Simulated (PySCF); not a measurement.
Gas-phase reaction: InH + CH2 = InCH3

Method: PySCF energies plus ideal-gas RRHO corrections (1 bar). † marks an energy on the PBE0/def2-TZVP geometry and frequencies; other levels use their own. MP2 and CCSD(T) freeze the core. Open shells (unrestricted): CH2 (multiplicity 3); the rest are closed-shell singlets. In: scalar-relativistic def2 core potential, no spin-orbit coupling. InH, InCH3: computed as isolated molecules; such fragments, hydroxides, amides, oligomers or adducts are transient or little studied in the gas. MP2 isn't extrapolated to the basis-set limit; its ΔH°(298 K) is -420.8 kJ in def2-SVP and -446.7 kJ in def2-TZVPP. CCSD(T) isn't extrapolated to the basis-set limit; its ΔH°(298 K) is -406.3 kJ in def2-SVP and -427.0 kJ in def2-TZVPP. The harmonic model lacks anharmonicity and excited electronic states, which grow with temperature; levels with a mode under 35 cm⁻¹ are left out.

```
level              ΔE electronic, kJ  ΔH°(298 K), kJ  ΔS°(298 K), J/K  ΔG°(2000 K), kJ
-----------------  -----------------  --------------  ---------------  ---------------
BLYP/def2-TZVP†                 -445            -419             -144             -125
CCSD(T)/def2-SVP†               -433            -406             -144             -113
HF/def2-TZVP†                   -305            -278             -144               15
M06-2X/def2-TZVP†               -457            -430             -144             -137
MP2/def2-SVP†                   -447            -421             -144             -127
MP2/def2-TZVPP†                 -473            -447             -144             -153
PBE/def2-TZVP†                  -464            -438             -144             -144
PBE0/def2-QZVP†                 -455            -429             -144             -135
PBE0/def2-TZVP                  -454            -427             -144             -134
LDA/def2-TZVP†                  -530            -504             -144             -210
```
ΔH° is lowest at LDA/def2-TZVP† and highest at HF/def2-TZVP†. No reference value is set beside these.
